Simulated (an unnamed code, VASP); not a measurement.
# BAs in two plane-wave programs, part 2 of 2

Aim: how closely do two programs agree when they are given the same cell, functional and k mesh?

VASP 6.6.1 and the unnamed code.

So far: The structure; the unnamed code: zone-centre phonons, r2SCAN; VASP: zone-centre phonons, r2SCAN; Side by side.

## 5. VASP: relaxation of cell and atoms, HSE06

Level of this step: HSE06; plane waves and PAW (As, B) (VASP).

The relaxed volume is the usual yardstick between codes: its relative difference is about their pressure difference at one cell divided by the bulk modulus. The cell compared in this pair holds 27.25 Å³, against 27.42 Å³ for the pair before.

Input file INCAR:

```
SYSTEM = BAs
PREC = Accurate
ENCUT = 450
EDIFF = 1E-07
NELM = 100
ISMEAR = 0
SIGMA = 0.03
LREAL = .FALSE.
ALGO = Normal
LHFCALC = .TRUE.
AEXX = 0.25
GGA = PE
HFSCREEN = 0.2
LASPH = .TRUE.
NBANDS = 10
PRECFOCK = Fast
LORBIT = 11
LWAVE = .FALSE.
LCHARG = .FALSE.
KPAR = 4
IBRION = 2
NSW = 50
ISIF = 3
EDIFFG = -0.002
```

Input file POSCAR:

```
BAs
1.0
    0.0000000000      2.3885000000      2.3885000000
    2.3885000000      0.0000000000      2.3885000000
    2.3885000000      2.3885000000      0.0000000000
As B
1 1
Direct
    0.7500000000      0.7500000000      0.7500000000
    0.0000000000      0.0000000000      0.0000000000
```

Input file KPOINTS:

```
Automatic mesh
0
Gamma
7 7 7
0 0 0
```

Potentials, in the order of the species: As and B (PBE family, release 64).

Started as:

```console
$ mpirun -np 4 vasp_std
```

Numbers of over 12 decimals in the logs are rounded to 6 here.

What it wrote:

```text
[banner, memory and clock lines left out]
running    4 mpi-ranks, on    1 nodes
[...]
LDA part: xc-table for (Slater+PW92), standard interpolation
 found WAVECAR, reading the header
 POSCAR, INCAR and KPOINTS ok, starting setup
[...]
reading WAVECAR
 the WAVECAR file was read successfully
 initial charge from wavefunction
 entering main loop
       N       E                     dE             d eps       ncg     rms          rms(c)
DAV:   1    -0.132831525178E+02   -0.13283E+02   -0.50079E-01   410   0.478E+00    0.246E+00
DAV:   2    -0.132863457885E+02   -0.31933E-02   -0.71564E-03   460   0.632E-01    0.159E+00
DAV:   3    -0.132856483684E+02    0.69742E-03   -0.64239E-04   454   0.131E-01    0.929E-01
DAV:   4    -0.132854321954E+02    0.21617E-03   -0.16720E-04   440   0.703E-02    0.525E-01
DAV:   5    -0.132853574595E+02    0.74736E-04   -0.22430E-05   434   0.353E-02    0.301E-01
DAV:   6    -0.132853318179E+02    0.25642E-04   -0.87469E-06   466   0.236E-02    0.174E-01
[...]
2 F= -.13285399E+02 E0= -.13285399E+02  d E =-.762791E-04
 trial-energy change:   -0.000076  1 .order   -0.000077   -0.000749    0.000595
 step:   0.5576(harm=  0.5576)  dis= 0.00000  next Energy=   -13.285532 (dE=-0.209E-03)
[...]
N       E                     dE             d eps       ncg     rms          rms(c)
DAV:   1    -0.132856088826E+02   -0.20974E-03   -0.26734E-03   428   0.335E-01    0.575E-02
DAV:   2    -0.132855665806E+02    0.42302E-04   -0.38122E-05   432   0.454E-02    0.391E-02
DAV:   3    -0.132855418884E+02    0.24692E-04   -0.34936E-05   434   0.261E-02    0.156E-02
DAV:   4    -0.132855359242E+02    0.59642E-05   -0.88071E-06   430   0.141E-02    0.693E-03
DAV:   5    -0.132855338106E+02    0.21136E-05   -0.16477E-06   454   0.694E-03    0.496E-03
DAV:   6    -0.132855331096E+02    0.70103E-06   -0.51656E-07   436   0.399E-03    0.400E-03
DAV:   7    -0.132855328630E+02    0.24661E-06   -0.12798E-07   254   0.199E-03    0.291E-03
DAV:   8    -0.132855327575E+02    0.10545E-06   -0.35861E-08   216   0.111E-03    0.224E-03
DAV:   9    -0.132855327193E+02    0.38209E-07   -0.91111E-09   216   0.547E-04
   3 F= -.13285533E+02 E0= -.13285533E+02  d E =-.209923E-03
[...]
reached required accuracy - stopping structural energy minimisation
```

OUTCAR, selected parts (step 5):

```text
  Total        0.0016804      0.0016804      0.0016804     -0.0000000     -0.0000000     -0.0000000
  in kB        0.0991959      0.0991959      0.0991959     -0.0000000     -0.0000000     -0.0000000
  external PRESSURE =       0.0991959 kB  Pullay stress =       0.0000000 kB

 POSITION                                       TOTAL-FORCE (eV/Angst)
 -----------------------------------------------------------------------------------
      3.57785      3.57785      3.57785         0.000000      0.000000      0.000000
      0.00000      0.00000      0.00000        -0.000000     -0.000000     -0.000000
 -----------------------------------------------------------------------------------
    total drift:                               -0.000000     -0.000001     -0.000000

  FREE ENERGIE OF THE ION-ELECTRON SYSTEM (eV)
  ---------------------------------------------------
  free  energy   TOTEN  =       -13.2855327193 eV

  energy  without entropy=      -13.2855327193  energy(sigma->0) =      -13.28553272

 reached required accuracy - stopping structural energy minimisation

[... 3 further parts left out ...]
[key lines of the parts left out:]
E-fermi :   5.9498
```

The run keeps the 24 symmetry operations of its start, so it cannot find a distortion of lower symmetry.

## 6. The unnamed code: relaxation of cell and atoms, HSE06

The same cell, functional, mesh and smearing now go to the unnamed code, which takes its cutoff from its data sets.

Input file input.yaml:

```yaml
crystal:
  lattice:
    - [0.0, 2.3885, 2.3885]
    - [2.3885, 0.0, 2.3885]
    - [2.3885, 2.3885, 0.0]
  atoms:
    - { symbol: As, position: [0.75, 0.75, 0.75] }
    - { symbol: B, position: [0.0, 0.0, 0.0] }
hamiltonian:
  xc: { exchange: pbe, correlation: pbe, exx: { coeff: 0.25, omega: 0.2 } }
  pseudopotentials: { kind: paw }
kpoints:
  mp_grid: { grid: [7, 7, 7] }
scf:
  occupations: { method: gaussian, width: 0.03 }
relax:
  f_tol: 0.01
  max_steps: 60
  cell: { stress_tol: 0.05 }
output:
  forces: true
  stress: true
  write_density: true
  write_potential: true
  elf: true
  volumetric_format: npy
```

Started as:

```console
$ dft run input.yaml --threads 4 --pin off --max-ram 9216MiB --backend cpu --events-out ev --progress --plain --runs-dir out
```

What it wrote:

```text
[...]
Crystal: 2 atoms, lattice volume = 27.252 Å³
Basis set: ecut = 420 eV, 531 PW (Γ), exchange–correlation on 48×48×48 points (8 copies of the dense FFT grid, shifted against one another)
Bands: 13, of which v1, the nominal top of the filled ones, is band 9 counted from 1 (8 counted from 0)
Symmetry: 24 space group operations
[...]
k-points: 20 of 343 (time reversal used)
[...]
--- Relaxed structure (3 steps of the walk, 3 accepted, 1 SCFs on fresh bases) ---
  F+E_penalty+E_count = -5013.48997980 eV   max|allowed force component| = 6.715e-17 eV/Å   (the final SCF, on the basis selected at the relaxed cell)
  cell:  # Å, volume = 27.1576 Å³
    - [0, 2.385726, 2.385726]
    - [2.385726, 0, 2.385726]
    - [2.385726, 2.385726, 0]
  atoms:
    - { symbol: As, position: [0.750000, 0.750000, 0.750000] }
    - { symbol: B, position: [0, 0, 0] }
[key lines of the parts left out:]
Free energy (F): -5013.489980 eV
Fermi energy:    11.720121 eV
P = ⅓ Tr σ = -0.0019 GPa (-0.019 kbar)
```

It took 31 s on 4 threads of Arm Neoverse V2, shared host; peak memory 1.3 GiB.

## 7. Comparison

What differs besides the data sets and the points named for the pairs above, as far as they apply: exact exchange at q = 0 is treated differently, which shows on coarse meshes; both relaxations stop at a tolerance, which leaves soft axes loose, and VASP keeps its plane-wave basis; the cutoff is 420 eV in the unnamed code and 450 eV in VASP; the unnamed code adds a Pulay correction to the stress that steers its cell, VASP none; VASP takes a coarser grid for exact exchange (PRECFOCK = Fast). Total energies have different zeros and are not compared.

Both answers:

```csv
quantity,unnamed code,VASP,difference
volume (Å³),27.16,27.14,+0.06 %
"edge a after relaxation, in the typed setting (Å)",3.374,3.373,+0.02 %
```

The walks stopped with 0.00 GPa left in the unnamed code and 0.01 GPa in VASP; each walk ends within a tolerance, so the volume difference is uncertain by about these residues over the bulk modulus, most in soft cells.

## 8. What came out

```json
{
 "difference in mode 4 to 6 (zone-centre phonons, r2SCAN)": "-0.48 %",
 "difference in volume (relaxation of cell and atoms, HSE06)": "0.062 %"
}
```

The difference in mode 4 to 6 is -0.48 % (zone-centre phonons, r2SCAN), within the 3 % picked in this series as the mark of a large difference. How closely two codes agree says nothing of how well the functional describes the real material.

[Lines on the potential files, build, host, timing and source positions are cut from VASP's logs without a mark.]

[Logs are printed without paths, hosts, clocks, repeated set-up lines and the standing remarks that a program may print on its own settings, such as how far it seeks lower states.]

[Hosts, paths, dates, database ids (printed as entryN), source tags and the programs' standing remarks are cut or masked in the printed files.]
